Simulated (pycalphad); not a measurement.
Ti-W solution, phase LIQUID, at 3700 K; mixing quantities and activities refer to the pure elements in the same phase at that temperature, stable or not.

Source of the numbers: pycalphad with the COST 507 light-alloy database (1999); pressure 1 atm. No gas phase is included, though pure Ti would boil below 3700 K. These are 1990s assessments: newer ones move some temperatures and phases.

| x(W) | ΔH mix (kJ/mol) | ΔG mix (kJ/mol) | excess S (J/mol/K) | a(Ti) | a(W) |
|---|---|---|---|---|---|
| 0.02 | 0.48 | -2.54 | -0.00 | 0.980 | 0.0429 |
| 0.05 | 1.17 | -4.94 | -0.00 | 0.951 | 0.104 |
| 0.1 | 2.25 | -7.75 | -0.00 | 0.905 | 0.197 |
| 0.2 | ? | ? | 0.00 | ? | ? |
| 0.3 | 5.60 | -13.19 | 0.00 | 0.744 | 0.478 |
| 0.4 | 6.61 | -14.10 | 0.00 | 0.674 | 0.575 |
| 0.5 | 7.10 | -14.23 | 0.00 | 0.608 | 0.652 |
| 0.6 | 7.02 | -13.68 | 0.00 | 0.541 | 0.718 |
| 0.7 | 6.32 | -12.47 | 0.00 | 0.465 | 0.778 |
| 0.8 | 4.95 | -10.44 | 0.00 | 0.368 | 0.840 |
| 0.9 | 2.86 | -7.14 | -0.00 | 0.226 | 0.912 |
| 0.95 | ? | ? | -0.00 | ? | ? |
| 0.98 | 0.64 | -2.38 | -0.00 | 0.0549 | 0.981 |

Task: What belongs in the gaps?

Result: 
- 0.2, ΔH mix (kJ/mol): 4.13
- 0.2, ΔG mix (kJ/mol): -11.26
- 0.2, a(Ti): 0.820
- 0.2, a(W): 0.355
- 0.95, ΔH mix (kJ/mol): 1.53
- 0.95, ΔG mix (kJ/mol): -4.58
- 0.95, a(Ti): 0.127
- 0.95, a(W): 0.953
